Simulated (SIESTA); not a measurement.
## A worked fit of the energy of slabs against their depth, with one run withheld: a (100) slab of AgCl (cut from a parent of space group no. 225; 4 atoms in the cell)

```
CELL_PARAMETERS angstrom
      3.90482     0.00000     0.00000
     -3.90482     3.90482     0.00000
      0.00000     0.00000    16.76120
ATOMIC_POSITIONS crystal
  Ag 0.00000 0.00000 0.58237
  Ag 0.00000 0.50000 0.41763
  Cl 0.00000 0.00000 0.41763
  Cl 0.00000 0.50000 0.58237
```
(The smallest cell of the table.)

Level of theory: SIESTA with GGA PBE, numerical atomic orbitals TZP, PseudoDojo PBE standard norm-conserving potentials (rewritten from UPF to PSML).

Base settings: XC.functional = GGA; XC.authors = PBE; potentials = PseudoDojo PBE standard; PAO.BasisSize = TZP; PAO.EnergyShift = 0.01 Ry; MeshCutoff = 300 Ry; kgrid.MonkhorstPack = 4 4 1; OccupationFunction = FD; ElectronicTemperature = 0.02 eV; MaxSCFIterations = 150.

The starting cell has typed, rounded lattice constants, without a prior relaxation at this level. The slab is cut from that crystal, and its faces are unrelaxed. Its lattice was rescaled by up to half a per cent. Spin polarisation is off, though cut faces can carry moments; a gap of a slab can lie between surface states. Values carry the incompleteness of an atom-centred basis.

Deep slabs follow E = 2Aγ + N·e, so a straight line through E against N gives the surface energy without a separate bulk run; a round N·e is taken off to keep the numbers short. The area A is 15.248 Å².

```
atoms N  E − N·(-2331.839 eV) (eV)
-------  -------------------------
4                           0.6407
8                                ?
12                          0.3236
16                          0.1636
20                          0.0031
```

Problem. Fit the line to the 4 rows given and predict the withheld one.

Solution. Means: x̄ = 13.000, ȳ = 0.28275. Σ(x − x̄)(y − ȳ) = -5.577 and Σ(x − x̄)² = 140.0, so b = -0.03984 and a = ȳ − b·x̄ = 0.80067; γ = a/2A = 0.421 J/m² (unrelaxed) and e = -2331.8788 eV per atom. The largest residual of the fitted rows is 0.0010. At x = 8 the line gives 0.4819 eV. The run gave 0.4831 eV, a miss of 0.0012 eV. The rows were chosen because the form fits them, the withheld one included, so this shows the method and is no test of the form.
